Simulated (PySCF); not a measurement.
Gas-phase reaction: SnHCl₃ + SnHCl + H₂ → 2 SnH₂Cl₂

Energies from PySCF, thermal terms from the rigid-rotor harmonic-oscillator model, ideal gas at 1 bar. † marks an energy on the PBE0/def2-TZVP geometry and frequencies; other levels use their own. CCSD(T) freezes the core. All species are closed-shell singlets. B3LYP is the form with VWN-RPA correlation. Sn: scalar-relativistic def2 core potential, no spin-orbit coupling. SnHCl₃, SnHCl, SnH₂Cl₂: computed as isolated molecules; such fragments, hydroxides, amides, oligomers or adducts are transient or little studied in the gas. CCSD(T) isn't extrapolated to the basis-set limit; its ΔH°(298 K) is -48.0 kJ in def2-SVP and -47.1 kJ in def2-TZVPP. The harmonic model lacks anharmonicity and excited electronic states, which grow with temperature; levels with a mode under 35 cm⁻¹ are left out. Soft modes under 120 cm⁻¹ make the harmonic entropy rough for SnHCl₃, SnH₂Cl₂.

| level | ΔE electronic, kJ | ΔH°(298 K), kJ | ΔS°(298 K), J/K | ΔG°(2000 K), kJ |
|---|---|---|---|---|
| B3LYP/def2-TZVP† | -26 | -19 | -121 | 221 |
| CCSD(T)/def2-SVP† | -55 | -48 | -121 | 193 |
| CCSD(T)/def2-TZVPP† | -54 | -47 | -121 | 193 |
| HF/def2-TZVP† | -58 | -51 | -121 | 190 |
| M06-2X/def2-TZVP† | -45 | -38 | -121 | 203 |
| PBE0/def2-QZVP† | -52 | -45 | -121 | 195 |
| PBE0/def2-TZVP | -52 | -45 | -121 | 196 |
| ωB97M-V/def2-TZVP† | -52 | -45 | -121 | 196 |
| ωB97X-V/def2-TZVP† | -62 | -55 | -121 | 186 |
ΔH° is lowest at ωB97X-V/def2-TZVP† and highest at B3LYP/def2-TZVP†. No reference value is set beside these.
